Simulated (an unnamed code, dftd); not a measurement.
Reaction: C2H4O2 (SMILES CC(=O)O) → CHO2 (SMILES O=[C]O, doublet) + CH3 (SMILES [CH3], doublet) (the C-C bond breaks)
Each species at its own B3LYP-D3(BJ)/def2-TZVP minimum (unnamed code), one conformer.

Quantity: bond dissociation energy (electronic), in kJ/mol. UHF or UKS for unpaired electrons; spin-orbit terms are left out. Correlated methods leave the cores frozen. Rows without X2C or -DK are non-relativistic. CBS(X,Y): correlation extrapolated as X^-3, Hartree-Fock from the larger set. A bracket is a step between two methods taken in the basis named. Functionals run without relativity, which enters their misses. 'core' is core correlation in cc-pwCVTZ, 'X2C' scalar relativity in cc-pVTZ-DK, both at CCSD(T).

| level | program | bond dissociation energy (kJ/mol) |
|---|---|---|
| r2SCAN-D4/def2-TZVPD | unnamed code + dftd4 | ___ |
| B3LYP-D4/def2-TZVPD | unnamed code + dftd4 | 401.9 |
| PBE0-D3(BJ)/def2-TZVPD | unnamed code + dftd3 | 415.5 |
| PBE0-D4/def2-TZVPD | unnamed code + dftd4 | 415.4 |
| PBE0/def2-TZVPD | unnamed code | 411.1 |
| wB97M-V/def2-TZVPD | unnamed code | ___ |
| CCSD/cc-pVTZ | unnamed code | ___ |
| CCSDT(Q)/cc-pVDZ | unnamed code | ___ |
| CCSD(T)/CBS(cc-pVTZ,cc-pVQZ) + [CCSDT(Q) - CCSD(T)]/cc-pVDZ + core + X2C | unnamed code | ___ |

**Question.** Fill in the missing entries.

**Answer.** 
- r2SCAN-D4/def2-TZVPD, bond dissociation energy (kJ/mol): 394.3
- wB97M-V/def2-TZVPD, bond dissociation energy (kJ/mol): 426.4
- CCSD/cc-pVTZ, bond dissociation energy (kJ/mol): 408.1
- CCSDT(Q)/cc-pVDZ, bond dissociation energy (kJ/mol): 401.2
- CCSD(T)/CBS(cc-pVTZ,cc-pVQZ) + [CCSDT(Q) - CCSD(T)]/cc-pVDZ + core + X2C, bond dissociation energy (kJ/mol): 423.7
